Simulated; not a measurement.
# The potential step between two gates: blue phosphorene under Ta2CCl2 MXene, AC

Two oppositely charged gates put a neutral stack in a displacement field D. The voltage between them is D/ε₀ times an electrical distance, shorter than the real one because the stack screens.

Set-up. Plane waves with PAW datasets (the program's set soft_2), PBE-D3(BJ); isolated slab, charged sheets 5 Å from the outer atoms behind model barriers, atoms held. Voltages count from the uncharged case.

| run | D/ε₀ (V/nm) | step in an electron's potential, upper less lower gate (eV) |
| --- | --- | --- |
| run 1 | 0.000 | 0.000 |
| run 2 | 0.543 | 0.445 |
| run 3 | 1.086 | 0.889 |
| run 4 | 2.171 | 1.774 |
| run 5 | 4.343 | ? |

Q: Estimate the withheld value from the rows shown.

A least-squares line through the 4 rows shown has slope 0.8170 and intercept 0.0009; no row lies more than 0.001 eV off it. The size of the slope, 0.817 nm, is the electrical distance; the sheets are 2.018 nm apart, and screening reaches beyond the outer atoms. At 4.343 it gives 0.8170 × 4.343 + 0.0009 = 3.549 eV, beyond the rows fitted. Rounding and scatter of the rows alone allow about ±0.003 eV there.

The run itself gives 3.541 eV: a miss of −0.008 eV, or 0.2 % of the value. Screening stays linear to within 1 % over this range.

**Limits.** The gates are model sheets, not atoms. Spin-orbit coupling is left out, which changes the bands of elements this heavy.

Wall times in the study that this comes from, which may hold more runs than are used here (PBE-D3(BJ), Ta2P2CCl2, 7 atoms, cutoff 420 eV), all on 4 threads of Arm Neoverse V2, shared host:

| run | k-mesh | runs | wall time |
| --- | --- | --- | --- |
| cell relaxation | 12×12×1 | 1 | 95 s |
| SCF, bands and DOS | 54×54×1 | 3 | 3.6 to 4.2 min each |
| SCF and bands | 54×54×1 | 2 | 4.2 to 4.3 min each |
